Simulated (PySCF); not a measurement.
Gas-phase reaction: 2 GeCl3 ⇌ GeCl4 + GeCl2

Computed with PySCF (xtb for GFN2) and rigid-rotor harmonic-oscillator thermochemistry at 1 bar. † marks an energy on the PBE0/def2-TZVP geometry and frequencies; other levels use their own. CCSD(T) freezes the core. 6-31G* has spherical d functions here. Open shells (unrestricted): GeCl3 (multiplicity 2); the rest are closed-shell singlets. GFN2 has no spin-polarisation term. B3LYP is the form with VWN-RPA correlation. Ge: all electrons, no relativistic terms. GeCl3: computed as isolated molecules; such fragments, hydroxides, amides, oligomers or adducts are transient or little studied in the gas. CCSD(T) isn't extrapolated to the basis-set limit. The harmonic model lacks anharmonicity and excited electronic states, which grow with temperature; levels with a mode under 35 cm⁻¹ are left out.

ΔH° and ΔS° at 298 K: B3LYP/6-31G* -160 kJ, -30 J/K; CCSD(T)/def2-SVP† -182 kJ, -28 J/K; GFN2-xTB -159 kJ, -34 J/K; M06-2X/def2-TZVP† -155 kJ, -28 J/K; LDA/def2-TZVP† -168 kJ, -28 J/K.

Question: With the heat capacities included, give log10 K (1 bar) at 500, 1200, 1600, 1800, 2500 K from B3LYP/6-31G*, CCSD(T)/def2-SVP†, GFN2-xTB, M06-2X/def2-TZVP†, LDA/def2-TZVP†.

Answer: 
| T (K) | B3LYP/6-31G* | CCSD(T)/def2-SVP† | GFN2-xTB | M06-2X/def2-TZVP† | LDA/def2-TZVP† |
|---|---|---|---|---|---|
| 500 | 15.1 | 17.5 | 14.8 | 14.7 | 16.1 |
| 1200 | 5.3 | 6.4 | 5.1 | 5.3 | 5.9 |
| 1600 | 3.6 | 4.5 | 3.4 | 3.6 | 4.0 |
| 1800 | 3.0 | 3.8 | 2.8 | 3.0 | 3.4 |
| 2500 | 1.7 | 2.3 | 1.5 | 1.8 | 2.0 |
